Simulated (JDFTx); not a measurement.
System: NbAu2(1 0 -1 0) (P6/mmm bulk; lattice of mp-1606, not re-optimised at this level), 1x1 cell of 4 atoms in 4 planes (Nb outermost, slab composition Nb2Au2), area 12.83 Å² a face, 4.0 Å between the outermost planes in a cell 20.0 Å high; k mesh 8×6×1, Fermi width 0.01 Ha, no spin polarisation. Whether this polymorph is the ambient one wasn't checked. Neither spin polarisation nor a larger cell was tried.

All numbers are PBE, GBRV ultrasoft potentials, plane waves to 20/100 Ha results from a modified build of JDFTx, not measurements. Vacuum. The outer atoms relax from bulk positions, keeping the cell's symmetry; the lattice is not PBE's own optimum in this code, and that strain can shift the moves by a few hundredths of an ångström. Input:

```
lattice \
  5.1837077325 0.0000000000 0.0000000000 \
  0.0000000000 8.8372476812 0.0000000000 \
  0.0000000000 0.0000000000 37.7945224925
coords-type Lattice
ion Au 0.5000000000 0.2022910650 -0.0337495160 0
ion Au 0.5000000000 0.7022910650 0.0337495160 0
ion Nb 0.0000000000 0.7022910650 -0.1012485470 1
ion Nb 0.0000000000 0.2022910650 0.1012485470 1
ion-species pseudo/au_pbe_v1.upf
ion-species pseudo/nb_pbe_v1.upf
elec-cutoff 20 100
elec-ex-corr gga-PBE
coulomb-interaction Slab 001
coulomb-truncation-embed 0 0 0
kpoint-folding 8 6 1
elec-smearing Fermi 0.01
lcao-params 10
elec-n-bands 34
electronic-scf nIterations 100 energyDiffThreshold 1e-07
ionic-minimize nIterations 10 energyDiffThreshold 1e-5 knormThreshold 4e-4
dump-name vac.$VAR
dump End State Ecomponents EigStats BandEigs Forces ElecDensity IonicPositions Fillings Kpoints Dtot
```

**Question.** How far do the free atoms of the upper face move along the normal, and how much energy is released?

**Answer.** Nb (atom 4) -0.25 Å (positive: outward). The free energy falls by 0.374 eV per cell, 233 mJ/m².
